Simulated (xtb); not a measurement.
cyanogen (C2N2), singlet, at a GFN2-xTB geometry. Base run: GFN0-xTB (xtb).

xtb was given this input:
```
$ xtb mol.xyz --gfn 0 --json

# file mol.xyz
4

N     -0.00000000    -0.00000000    -1.83510915
C     -0.00000000    -0.00000000    -0.68909940
C      0.00000000     0.00000000     0.68909940
N      0.00000000     0.00000000     1.83510915
```

The base run was repeated with changes; each row names its change, and settings that it needs were set with it.

```
change        ΔE vs base (kcal/mol)  HOMO-LUMO gap (eV)
------------  ---------------------  ------------------
base                          0.000                4.74
acc = 0.0001                  0.000                4.74
acc = 0.1                     0.000                4.74
etemp = 1000                  0.000                4.74
file = coord                  0.000                4.74
acc = 30                      0.000                4.74
```
